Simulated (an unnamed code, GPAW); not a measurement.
# STM contrast on Li/Ag(110)

What would a tunnelling microscope show on Li/Ag(110)?

Method: GPAW, PAW setups; slab in vacuum, in the first sound run; inputs show where later runs differ, in GPAW 26.7.0 and the unnamed code.

Report form: the programs' logs are mostly left out.

## (1) The structure

The cell holds 6 atoms: 5 Ag and 1 Li. Its edges and angles: a = 4.090 Å, b = 2.892 Å, c = 21.793 Å, α = 90.0°, β = 90.0°, γ = 90.0°. Vacuum lies along c.

As a file:

```
Ag Li
1.0
     4.09000    0.00000    0.00000
     0.00000    2.89207    0.00000
     0.00000    0.00000   21.79281
Ag Li
5 1
Cartesian
  0.0000 0.0000 7.0000
  2.0450 1.4460 8.4460
  0.0000 0.0000 9.8921
  2.0450 1.4460 11.3381
  0.0000 0.0000 12.7841
  2.0450 0.0000 14.7928
```

## (2) Relaxation

The atoms are relaxed first, since the surface dipole, and with it the work function, follows the positions of the outer layers. The lowest 3 atoms are held at bulk positions and keep their forces.

run.py

```python
import json
import numpy as np
from ase import Atoms
from ase.constraints import FixAtoms
from ase.optimize import BFGS
from gpaw import GPAW, PW

slab = Atoms(
    ['Ag', 'Ag', 'Ag', 'Ag', 'Ag', 'Li'],
    positions=[
        [0.00000, 0.00000, 7.00000],
        [2.04500, 1.44603, 8.44603],
        [0.00000, 0.00000, 9.89207],
        [2.04500, 1.44603, 11.33810],
        [0.00000, 0.00000, 12.78413],
        [2.04500, 0.00000, 14.79281]],
    cell=[[4.09, 0.0, 0.0], [0.0, 2.89207, 0.0], [0.0, 0.0, 21.79281]],
    pbc=[True, True, False])

slab.calc = GPAW(mode=PW(400), xc='PBE', kpts={'size': (8, 11, 1), 'gamma': True},
                 occupations={'name': 'fermi-dirac', 'width': 0.1}, nbands='300%',
                 convergence={'density': 0.0001}, maxiter=200,
                 poissonsolver={'dipolelayer': 'xy'},
                 symmetry={'tolerance': 1e-3, 'extra_ids': [1, 1, 1, 0, 0, 0]}, txt='slab.txt')
result = {}
slab.set_constraint(FixAtoms([0, 1, 2]))
path = []
opt = BFGS(slab, maxstep=0.2)
opt.attach(lambda: path.append((slab.get_potential_energy(), slab.positions.tolist(), slab.get_forces().tolist())))
result['relaxed'] = bool(opt.run(fmax=0.05, steps=30))
result['path'] = path
energy = slab.get_potential_energy()
fermi = slab.calc.get_fermi_level()
v = slab.calc.get_electrostatic_potential().mean((0, 1)) - fermi
n = slab.calc.get_pseudo_density().mean((0, 1))
L = slab.cell[2, 2]
z = np.arange(len(v)) * L / len(v)
low, high = slab.positions[:, 2].min(), slab.positions[:, 2].max()
below, above = np.interp([low - 4.8, high + 4.8], z, v)
slopes = [np.interp(x, z, np.gradient(v, z)) for x in (low - 4.8, high + 4.8)]
eps = np.array([[slab.calc.get_eigenvalues(k, s) for k in range(len(slab.calc.get_ibz_k_points()))]
                for s in range(slab.calc.get_number_of_spins())]) - fermi
top, bottom = eps[eps < 0].max(), eps[eps > 0].min()
dipole = slab.get_dipole_moment()[2]
print(f'energy {energy:.4f} eV, Fermi level {fermi:.4f} eV, dipole {dipole:.5f} e A')
print(f'potential 4.8 A off the faces, from the Fermi level: lower {below:.4f} eV, upper {above:.4f} eV')
print(f'slope of the potential there: lower {slopes[0]:.5f}, upper {slopes[1]:.5f} eV/A')
print(f'nearest levels on the mesh: {top:.4f} and {bottom:.4f} eV')
print('magnetic moment', round(slab.get_magnetic_moment(), 3))
result.update(energy=energy, fermi=fermi, dipole=dipole, below=below, above=above, slopes=slopes, edges=[top, bottom],
              z=z.tolist(), v=v.tolist(), n=n.tolist(), positions=slab.positions.tolist(),
              forces=slab.get_forces(apply_constraint=False).tolist(), moments=slab.get_magnetic_moments().tolist())
json.dump(result, open('result.json', 'w'))
```

Run with:

```
OMP_NUM_THREADS=1 OPENBLAS_NUM_THREADS=1 python run.py
```

The job ended after 44 min (1 thread of AMD EPYC 9R14 (Zen 4), shared host; peak memory 0.51 GiB).

Step by step:

| step | energy less that of the first step (eV) | largest force (eV/Å) |
| --- | --- | --- |
| 1 | 0.0000 | 0.4955 |
| 2 | -0.0084 | 0.4852 |
| 3 | -0.1229 | 0.3158 |
| 4 | -0.1459 | 0.2303 |
| 5 | -0.1474 | 0.1464 |
| 6 | -0.1482 | 0.1556 |
| 7 | -0.1376 | 0.4322 |
| 8 | -0.1626 | 0.1434 |
| 9 | -0.1634 | 0.1661 |
| 10 | -0.1658 | 0.1933 |
| 11 | -0.1685 | 0.1989 |
| 12 | -0.1716 | 0.1637 |
| 13 | -0.1730 | 0.0968 |
| 14 | -0.1735 | 0.0759 |
| 15 | -0.1744 | 0.0727 |
| 16 | -0.1749 | 0.0518 |
| 17 | -0.1758 | 0.0258 |

The atoms that moved most (Å):

| atom | dx | dy | dz | length |
| --- | --- | --- | --- | --- |
| Li6 | 0.000 | 0.000 | -0.443 | 0.443 |
| Ag4 | 0.000 | 0.000 | 0.112 | 0.112 |
| Ag5 | 0.000 | 0.000 | 0.083 | 0.083 |

The relaxed structure:

```
Ag Li
1.0
     4.09000    0.00000    0.00000
     0.00000    2.89207    0.00000
     0.00000    0.00000   21.79281
Ag Li
5 1
Direct
  0.00000 0.00000 0.32121
  0.50000 0.50000 0.38756
  0.00000 0.00000 0.45391
  0.50000 0.50000 0.52542
  0.00000 0.00000 0.59043
  0.50000 0.00000 0.65848
```

This step gave:

| Item | Value |
| --- | --- |
| dipole along the normal | 0.08239 e·Å |
| levels nearest the Fermi level on the mesh | -0.03747, 0.03767 eV from the Fermi level |
| upper work function | 2.917 eV |
| lower work function | 4.190 eV |

The electrostatic potential energy of an electron (without an applied field's), less the Fermi level, planar mean oscillates, so the rows of the table below give means over windows of 1.5 Å about each position, cut where the curve ends. Its maxima inside the range that stand out by 2 % of the span (Å: eV): 1.6: 4.19, 7.7: -4.56, 9.1: -4.75, 10.7: -3.38, 12.1: -5.07, 13.9: -0.957. Its minima: 7.1: -11.3, 8.4: -11.8, 9.9: -11.8, 11.4: -11.8, 12.9: -11.8, 14.3: -1.63.

Table of electrostatic potential energy of an electron (without an applied field's), less the Fermi level, planar mean by z; means over each step:

| z (Å) | electrostatic potential energy of an electron (without an applied field's), less the Fermi level, planar mean (eV) |
| --- | --- |
| 0.75 | 4.11 |
| 2.25 | 4.19 |
| 3.75 | 4.18 |
| 5.25 | 3.64 |
| 6.75 | -5.98 |
| 8.25 | -8.05 |
| 9.75 | -7.94 |
| 11.25 | -7.69 |
| 12.75 | -7.92 |
| 14.25 | -1.12 |
| 15.75 | 2.00 |
| 17.25 | 2.84 |
| 18.75 | 2.91 |
| 20.25 | 2.92 |

The pseudo valence density, planar mean oscillates, so the rows of the table below give means over windows of 1.45 Å about each position, cut where the curve ends. Its maxima inside the range that stand out by 2 % of the span (Å: e/Å³): 7.1: 1.58, 8.5: 1.60, 10.0: 1.58, 11.4: 1.62, 12.9: 1.62. Its minima: 7.7: 0.496, 9.1: 0.493, 10.6: 0.426, 12.2: 0.538.

Pseudo valence density, planar mean against z; means over each step:

z (Å), pseudo valence density, planar mean (e/Å³) and a bar:
```
     2.17       0.00 
     3.62       0.00 
     5.07       0.01 
     6.52       0.73 ######################
     7.97       0.99 #############################
     9.42       0.99 #############################
    10.87       0.90 ###########################
    12.32       1.01 ##############################
    13.77       0.35 ##########
    15.22       0.02 #
    16.67       0.00 
    18.12       0.00 
    19.57       0.00
```

The relaxation lowered the energy of the cell by 0.176 eV (energies extrapolated to zero smearing; the optimiser's log prints free energies). The largest force left on a free atom is 0.026 eV/Å.

## (3) The slab's potential

The work function is the vacuum plateau of the electrostatic potential less the Fermi level; a dipole layer lets the two faces have plateaus of their own.

run.py, as its differences from that of step 2:

```diff
@@ -3,4 +3,3 @@
 from ase import Atoms
-from ase.constraints import FixAtoms
-from ase.optimize import BFGS
+from ase.dft.stm import STM
 from gpaw import GPAW, PW
@@ -13,5 +12,5 @@
         [0.00000, 0.00000, 9.89207],
-        [2.04500, 1.44603, 11.33810],
-        [0.00000, 0.00000, 12.78413],
-        [2.04500, 0.00000, 14.79281]],
+        [2.04500, 1.44603, 11.45035],
+        [0.00000, -0.00000, 12.86709],
+        [2.04500, 0.00000, 14.35011]],
     cell=[[4.09, 0.0, 0.0], [0.0, 2.89207, 0.0], [0.0, 0.0, 21.79281]],
@@ -21,12 +20,6 @@
                  occupations={'name': 'fermi-dirac', 'width': 0.1}, nbands='300%',
-                 convergence={'density': 0.0001}, maxiter=200,
+                 convergence={'density': 1e-05}, maxiter=200,
                  poissonsolver={'dipolelayer': 'xy'},
-                 symmetry={'tolerance': 1e-3, 'extra_ids': [1, 1, 1, 0, 0, 0]}, txt='slab.txt')
+                 symmetry={'tolerance': 1e-3}, txt='slab.txt')
 result = {}
-slab.set_constraint(FixAtoms([0, 1, 2]))
-path = []
-opt = BFGS(slab, maxstep=0.2)
-opt.attach(lambda: path.append((slab.get_potential_energy(), slab.positions.tolist(), slab.get_forces().tolist())))
-result['relaxed'] = bool(opt.run(fmax=0.05, steps=30))
-result['path'] = path
 energy = slab.get_potential_energy()
@@ -52,2 +45,16 @@
               forces=slab.get_forces(apply_constraint=False).tolist(), moments=slab.get_magnetic_moments().tolist())
+
+# Images need the states of the whole zone, up to time reversal
+slab.calc = slab.calc.fixed_density(symmetry={'point_group': False}, txt='states.txt', nbands='390%',
+                                    convergence={'bands': 'CBM+1.8'})
+stm = STM(slab)
+result['stm'] = []
+for bias in [-2.0, -1.0, 1.5]:
+    height = high + 3.0
+    current = stm.get_averaged_current(bias, height)
+    x, y, h = stm.scan(bias, current)
+    i, f = divmod(height / L * stm.ldos.shape[2], 1)
+    I = abs((1 - f) * stm.ldos[:, :, int(i)] + f * stm.ldos[:, :, int(i) + 1])
+    print(f'bias {bias} V: mean current at 3.0 A {current:.4e}, corrugation {np.ptp(h):.4f} A')
+    result['stm'].append(dict(bias=bias, current=current, h=(h - high).tolist(), I=I.tolist()))
 json.dump(result, open('result.json', 'w'))
```

The job ended after 7 min (1 thread; peak memory 1.2 GiB).

Numbers from this step:

- dipole along the normal: 0.08321 e·Å
- levels nearest the Fermi level on the mesh: -0.03747, 0.03765 eV from the Fermi level
- upper work function: 2.916 eV
- corrugation -2: 0.02985 Å
- corrugation -1: 0.04039 Å
- corrugation 1.5: 0.2229 Å

The electrostatic potential energy of an electron (without an applied field's), less the Fermi level, planar mean oscillates, so the rows of the table below give means over windows of 1.5 Å about each position, cut where the curve ends. Its maxima inside the range that stand out by 2 % of the span (Å: eV): 1.3: 4.19, 7.7: -4.56, 9.1: -4.75, 10.7: -3.38, 12.1: -5.07, 13.9: -0.957. Its minima: 7.1: -11.3, 8.4: -11.8, 9.9: -11.8, 11.4: -11.8, 12.9: -11.8, 14.3: -1.63.

Electrostatic potential energy of an electron (without an applied field's), less the Fermi level, planar mean against z; means over each step:

(Unchanged from step 2.)

The pseudo valence density, planar mean oscillates, so the rows of the table below give means over windows of 1.45 Å about each position, cut where the curve ends. Its maxima inside the range that stand out by 2 % of the span (Å: e/Å³): 7.1: 1.58, 8.5: 1.60, 10.0: 1.58, 11.4: 1.62, 12.9: 1.62. Its minima: 7.7: 0.496, 9.1: 0.493, 10.6: 0.426, 12.2: 0.538.

Table of pseudo valence density, planar mean by z; means over each step:

z (Å), pseudo valence density, planar mean (e/Å³) and a bar:
```
     2.17       0.00 
     3.62       0.00 
     5.07       0.01 
     6.52       0.73 ######################
     7.97       0.99 #############################
     9.42       0.99 #############################
    10.87       0.90 ###########################
    12.32       1.01 ##############################
    13.77       0.35 ##########
    15.22       0.02 #
    16.67       0.00 
    18.12       0.00 
    19.57       0.00
```

Tip height over the top atom over a1 and a2. Sample bias -2 V, constant current at the mean current 3.0 Å over the top atom.

Ten even steps from '_' (2.985 Å) to '@' (3.015 Å):
```
::::::--==++****####%%####****++==--::::
....::::--++****##%%%%%%##****++--::::..
......::--==****##%%%%%%##****==--::....
____..::--++**##%%%%%%%%%%##**++--::..__
____..::--++**##%%@@@@@@%%##**++--::..__
______::--++**##%%@@@@@@%%##**++--::____
______..--++**##%%@@@@@@%%##**++--..____
______::--++**##%%@@@@@@%%##**++--::____
____..::--++**##%%@@@@@@%%##**++--::..__
____..::--++**##%%%%%%%%%%##**++--::..__
......::--==****##%%%%%%##****==--::....
....::::--++****##%%%%%%##****++--::::..
::::::--==++****####%%####****++==--::::
--------==++****##########****++==------
```
Columns: a1 from 0 to 0.95; rows upwards: a2 from 0 to 0.929.

Local density of states summed over the bias window over a1 and a2. Sample bias -2 V, constant height 3.0 Å over the top atom.

Values in units of 1e-4 arbitrary, 14 rows by 16 columns, each cell a mean:
```
3.7 3.7 3.7 3.7 3.8 3.8 3.8 3.8 3.8 3.8 3.8 3.8 3.8 3.7 3.7 3.7
3.7 3.7 3.7 3.7 3.8 3.8 3.8 3.8 3.8 3.8 3.8 3.8 3.8 3.7 3.7 3.7
3.7 3.7 3.7 3.7 3.8 3.8 3.8 3.8 3.8 3.8 3.8 3.8 3.8 3.7 3.7 3.7
3.7 3.7 3.7 3.7 3.8 3.8 3.8 3.8 3.8 3.8 3.8 3.8 3.8 3.7 3.7 3.7
3.7 3.7 3.7 3.7 3.8 3.8 3.8 3.8 3.8 3.8 3.8 3.8 3.8 3.7 3.7 3.7
3.7 3.7 3.7 3.7 3.8 3.8 3.8 3.8 3.9 3.8 3.8 3.8 3.8 3.7 3.7 3.7
3.7 3.7 3.7 3.7 3.8 3.8 3.8 3.9 3.9 3.8 3.8 3.8 3.8 3.7 3.7 3.7
3.7 3.7 3.7 3.7 3.8 3.8 3.8 3.8 3.9 3.8 3.8 3.8 3.8 3.7 3.7 3.7
3.7 3.7 3.7 3.7 3.8 3.8 3.8 3.8 3.8 3.8 3.8 3.8 3.8 3.7 3.7 3.7
3.7 3.7 3.7 3.7 3.8 3.8 3.8 3.8 3.8 3.8 3.8 3.8 3.8 3.7 3.7 3.7
3.7 3.7 3.7 3.7 3.8 3.8 3.8 3.8 3.8 3.8 3.8 3.8 3.8 3.7 3.7 3.7
3.7 3.7 3.7 3.7 3.8 3.8 3.8 3.8 3.8 3.8 3.8 3.8 3.8 3.7 3.7 3.7
3.7 3.7 3.7 3.7 3.8 3.8 3.8 3.8 3.8 3.8 3.8 3.8 3.8 3.7 3.7 3.7
3.7 3.7 3.7 3.7 3.8 3.8 3.8 3.8 3.8 3.8 3.8 3.8 3.8 3.7 3.7 3.7
```
Columns: a1 from 0 to 0.95; rows upwards: a2 from 0 to 0.929.

Tip height over the top atom over a1 and a2. Sample bias -1 V, constant current at the mean current 3.0 Å over the top atom.

Ten even steps from '_' (2.979 Å) to '@' (3.019 Å):
```
::::::--==++**##%%@@@@@@%%##**++==--::::
....::::==++**##%%@@@@@@%%##**++==::::..
......::--++**##%%@@@@@@%%##**++--::....
____..::--++**##%%@@@@@@%%##**++--::..__
____..::--++**%%@@@@@@@@@@%%**++--::..__
______::--++**%%@@@@@@@@@@%%**++--::____
______::--++**%%@@@@@@@@@@%%**++--::____
______::--++**%%@@@@@@@@@@%%**++--::____
____..::--++**%%@@@@@@@@@@%%**++--::..__
____..::--++**##%%@@@@@@%%##**++--::..__
......::--++**##%%@@@@@@%%##**++--::....
....::::==++**##%%@@@@@@%%##**++==::::..
::::::--==++**##%%@@@@@@%%##**++==--::::
::::::--==++**##%%@@@@@@%%##**++==--::::
```
Columns: a1 from 0 to 0.95; rows upwards: a2 from 0 to 0.929.

Local density of states summed over the bias window over a1 and a2. Sample bias -1 V, constant height 3.0 Å over the top atom.

Ten even steps from '0' (3.05 × 1e-4 arbitrary) to '9' (3.26 × 1e-4 arbitrary):
```
12223567889887653222
11123467889887643211
01123467899987643211
00123467899987643210
00123467899987643210
00013467999997643100
00013468999998643100
00013467999997643100
00123467899987643210
00123467899987643210
01123467899987643211
11123467889887643211
12223567889887653222
22234567889887654322
```
Columns: a1 from 0 to 0.95; rows upwards: a2 from 0 to 0.929.

Tip height over the top atom over a1 and a2. Sample bias 1.5 V, constant current at the mean current 3.0 Å over the top atom.

Ten even steps from '_' (2.87 Å) to '@' (3.09 Å):
```
____..::==++##%%@@@@@@@@@@%%##++==::..__
____..::==++##%%@@@@@@@@@@%%##++==::..__
____..::==++##%%@@@@@@@@@@%%##++==::..__
____..::==++##%%@@@@@@@@@@%%##++==::..__
____..::==++##%%@@@@@@@@@@%%##++==::..__
____..::==++##%%@@@@@@@@@@%%##++==::..__
____..::==++##%%@@@@@@@@@@%%##++==::..__
____..::==++##%%@@@@@@@@@@%%##++==::..__
____..::==++##%%@@@@@@@@@@%%##++==::..__
____..::==++##%%@@@@@@@@@@%%##++==::..__
____..::==++##%%@@@@@@@@@@%%##++==::..__
____..::==++##%%@@@@@@@@@@%%##++==::..__
____..::==++##%%@@@@@@@@@@%%##++==::..__
____..::==++##%%@@@@@@@@@@%%##++==::..__
```
Columns: a1 from 0 to 0.95; rows upwards: a2 from 0 to 0.929.

Local density of states summed over the bias window over a1 and a2. Sample bias 1.5 V, constant height 3.0 Å over the top atom.

Ten even steps from '0' (1.31 × 1e-3 arbitrary) to '9' (1.70 × 1e-3 arbitrary):
```
00123467899987643210
00123467899987643210
00123467899987643210
00013467899987643100
00013467899987643100
00013467899987643100
00013467899987643100
00013467899987643100
00013467899987643100
00013467899987643100
00123467899987643210
00123467899987643210
00123467899987643210
00123467899987643210
```
Columns: a1 from 0 to 0.95; rows upwards: a2 from 0 to 0.929.

Force by atom:

| atom | x (eV/Å) | y (eV/Å) | z (eV/Å) | size |
| --- | --- | --- | --- | --- |
| Ag1 | 0.000 | 0.000 | 0.085 | 0.085 |
| Ag2 | 0.000 | 0.000 | -0.211 | 0.211 |
| Ag3 | 0.000 | 0.000 | 0.178 | 0.178 |
| Ag4 | 0.000 | 0.000 | -0.014 | 0.014 |
| Ag5 | 0.000 | 0.000 | -0.029 | 0.029 |
| Li6 | 0.000 | 0.000 | -0.006 | 0.006 |

The potential is flat to 0.003 eV/Å where it is read, so the vacuum is wide enough.

(Part 1 of 2 ends here.)

[Logs are printed without paths, hosts, clocks, repeated set-up lines and the standing remarks that a program may print on its own settings, such as how far it seeks lower states.]

[Hosts, paths, dates, database ids (printed as entryN), source tags and the programs' standing remarks are cut or masked in the printed files.]
